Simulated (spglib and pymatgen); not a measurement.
## Cs(FeP)$_{2}$: a form to analyse

This cell was written in a non-standard basis with a shifted origin.

```yaml
crystal:
  lattice:
    - [-11.36364, -9.37056, -0.75522]
    - [4.86374, 5.78256, -0.92768]
    - [5.82803, 3.30295, -3.61652]
  atoms:
    - { symbol: Cs, position: [0.20988, 0.37731, 0.05150] }
    - { symbol: Fe, position: [0.95988, 0.62731, 0.80150] }
    - { symbol: Fe, position: [0.45988, 0.12731, 0.30150] }
    - { symbol: P, position: [0.53505, 0.70248, 0.72633] }
    - { symbol: P, position: [0.88471, 0.05214, 0.37667] }
```

**Question.** Reduce this cell to its standard setting and name the space group.

**Answer.** Tetragonal, point group 4/mmm, Pearson symbol tI10; the primitive cell holds 5 atoms. Sites, in one of the equivalent choices of origin:

Space group I4/mmm (No. 139); a = b = 3.7826 Å, c = 14.2549 Å, α = β = γ = 90.00°

```json
[
 {"atom": "Cs", "site": "2a", "symmetry": "4/mmm", "x": "0.0000", "y": "0.0000", "z": "0.0000"},
 {"atom": "Fe", "site": "4d", "symmetry": "-4m2", "x": "0.0000", "y": "0.5000", "z": "0.2500"},
 {"atom": "P", "site": "4e", "symmetry": "4mm", "x": "0.0000", "y": "0.0000", "z": "0.3252"}
]
```

Coordinates from mp-1207125 of the Materials Project (computed, not measured). Worked out with spglib and pymatgen to 0.01 Å.
